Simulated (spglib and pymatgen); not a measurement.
# Na$_{2}$CaP$_{2}$O$_{7}$ in P-1

Space group P-1 (No. 2); a = 5.4668 Å, b = 7.1798 Å, c = 8.9288 Å, α = 69.39°, β = 89.13°, γ = 88.90°

| atom | site | symmetry | x | y | z |
|---|---|---|---|---|---|
| Na | 2i | 1 | 0.7657 | 0.1390 | 0.4511 |
| Na | 2i | 1 | 0.7339 | 0.2108 | 0.0186 |
| Ca | 2i | 1 | 0.2314 | 0.2473 | 0.7203 |
| P | 2i | 1 | 0.2476 | 0.1171 | 0.1744 |
| P | 2i | 1 | 0.2940 | 0.4314 | 0.3095 |
| O | 2i | 1 | 0.4573 | 0.0033 | 0.2828 |
| O | 2i | 1 | 0.2769 | 0.1273 | 0.0008 |
| O | 2i | 1 | 0.1596 | 0.6323 | 0.2476 |
| O | 2i | 1 | 0.2714 | 0.3514 | 0.1576 |
| O | 2i | 1 | 0.9917 | 0.0520 | 0.2435 |
| O | 2i | 1 | 0.5690 | 0.4515 | 0.3302 |
| O | 2i | 1 | 0.1734 | 0.2760 | 0.4549 |

Question: Expand the sites to the full conventional cell.

Answer: 24 atoms, in fractional coordinates:

```json
[
 {"atom": "Na", "x": "0.2343", "y": "0.8610", "z": "0.5489"},
 {"atom": "Na", "x": "0.7657", "y": "0.1390", "z": "0.4511"},
 {"atom": "Na", "x": "0.2661", "y": "0.7892", "z": "0.9814"},
 {"atom": "Na", "x": "0.7339", "y": "0.2108", "z": "0.0186"},
 {"atom": "Ca", "x": "0.2314", "y": "0.2473", "z": "0.7203"},
 {"atom": "Ca", "x": "0.7686", "y": "0.7527", "z": "0.2797"},
 {"atom": "P", "x": "0.2476", "y": "0.1171", "z": "0.1744"},
 {"atom": "P", "x": "0.7524", "y": "0.8829", "z": "0.8256"},
 {"atom": "P", "x": "0.2940", "y": "0.4314", "z": "0.3095"},
 {"atom": "P", "x": "0.7060", "y": "0.5686", "z": "0.6905"},
 {"atom": "O", "x": "0.4573", "y": "0.0033", "z": "0.2828"},
 {"atom": "O", "x": "0.5427", "y": "0.9967", "z": "0.7172"},
 {"atom": "O", "x": "0.2769", "y": "0.1273", "z": "0.0008"},
 {"atom": "O", "x": "0.7231", "y": "0.8727", "z": "0.9992"},
 {"atom": "O", "x": "0.1596", "y": "0.6323", "z": "0.2476"},
 {"atom": "O", "x": "0.8404", "y": "0.3677", "z": "0.7524"},
 {"atom": "O", "x": "0.2714", "y": "0.3514", "z": "0.1576"},
 {"atom": "O", "x": "0.7286", "y": "0.6486", "z": "0.8424"},
 {"atom": "O", "x": "0.0083", "y": "0.9480", "z": "0.7565"},
 {"atom": "O", "x": "0.9917", "y": "0.0520", "z": "0.2435"},
 {"atom": "O", "x": "0.4310", "y": "0.5485", "z": "0.6698"},
 {"atom": "O", "x": "0.5690", "y": "0.4515", "z": "0.3302"},
 {"atom": "O", "x": "0.1734", "y": "0.2760", "z": "0.4549"},
 {"atom": "O", "x": "0.8266", "y": "0.7240", "z": "0.5451"}
]
```

The structure is the DFT-relaxed one (GGA, GGA+U or r2SCAN) of Materials Project entry mp-561260. Worked out with spglib and pymatgen to 0.01 Å.
